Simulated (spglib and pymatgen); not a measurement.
## Ca2GeS4: a form to analyse

Space group Pnma (No. 62); a = 13.7319 Å, b = 8.2243 Å, c = 6.3288 Å, α = β = γ = 90.00°

```json
[
 {"atom": "Ca", "site": "4a", "symmetry": "-1", "x": "0.0000", "y": "0.0000", "z": "0.0000"},
 {"atom": "Ca", "site": "4c", "symmetry": ".m.", "x": "0.2266", "y": "0.2500", "z": "0.5167"},
 {"atom": "Ge", "site": "4c", "symmetry": ".m.", "x": "0.4069", "y": "0.2500", "z": "0.0919"},
 {"atom": "S", "site": "4c", "symmetry": ".m.", "x": "0.0569", "y": "0.2500", "z": "0.2719"},
 {"atom": "S", "site": "4c", "symmetry": ".m.", "x": "0.0931", "y": "0.7500", "z": "0.2446"},
 {"atom": "S", "site": "8d", "symmetry": "1", "x": "0.3317", "y": "0.0382", "z": "0.2392"}
]
```

### Question
List the strongest reflections for Cu Kα radiation (λ = 1.54184 Å).

### Answer
Simulated powder pattern, Cu Kα, λ = 1.54184 Å (kinematic, ideal powder, no thermal factors, no anomalous dispersion; the 30 strongest lines at most, above 1 %, up to 2θ = 90°):

```csv
2θ (°),d (Å),I/Imax (%),hkl
12.89,6.866,16,(200)
16.82,5.271,93,(210)
17.68,5.016,36,(011)
19.07,4.653,21,(201)
21.61,4.112,27,(020)
23.99,3.709,35,(301)
26.36,3.381,88,(311)
26.65,3.344,100,(121)
28.17,3.168,12,(410)
28.96,3.084,11,(102)
28.98,3.081,33,(221)
29.60,3.018,29,(401)
30.97,2.887,29,(112)
35.64,2.519,12,(501)
38.10,2.362,10,(231)
38.21,2.356,65,(222)
38.70,2.327,18,(402)
40.28,2.239,13,(412)
40.93,2.205,40,(331)+(610)
42.18,2.142,15,(430)
44.04,2.056,39,(040)
44.21,2.049,9.4,(132)
45.08,2.011,13,(512)
45.35,2.000,63,(620)
48.59,1.874,11,(701)
50.40,1.811,44,(223)
50.80,1.797,18,(403)
52.09,1.756,9.5,(413)
61.71,1.503,9.5,(433)
69.46,1.353,9.7,(443)
```

Coordinates from mp-540773 of the Materials Project (computed, not measured). Worked out with spglib and pymatgen to 0.01 Å.
